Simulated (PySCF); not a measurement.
Gas-phase reaction: 3 Zn + 2 CH3OH ⇌ 2 ZnCH3 + Zn(OH)2

Method: PySCF energies plus ideal-gas RRHO corrections (1 bar). † marks an energy on the PBE0/def2-TZVP geometry and frequencies; other levels use their own. CCSD(T) freezes the core. 6-31G* has spherical d functions here. Open shells (unrestricted): ZnCH3 (multiplicity 2); the rest are closed-shell singlets. B3LYP is the form with VWN-RPA correlation. Zn: all electrons, no relativistic terms. ZnCH3, Zn(OH)2: computed as isolated molecules; such fragments, hydroxides, amides, oligomers or adducts are transient or little studied in the gas. CCSD(T) isn't extrapolated to the basis-set limit.

B3LYP/6-31G* gives ΔH°(298 K) = -119 kJ.

Task: What do CCSD(T)/def2-SVP†, ωB97X-V/def2-TZVP†, PBE0/def2-TZVP give?

Result: CCSD(T)/def2-SVP†: 88 kJ; ωB97X-V/def2-TZVP†: 22 kJ; PBE0/def2-TZVP: 37 kJ. For scale, ΔH°(298 K) is -119 kJ at this level, 45 kJ at ωB97M-V/def2-TZVP†, and runs from -119 to 134 kJ over the 20 levels computed († marks an energy on the PBE0/def2-TZVP geometry).
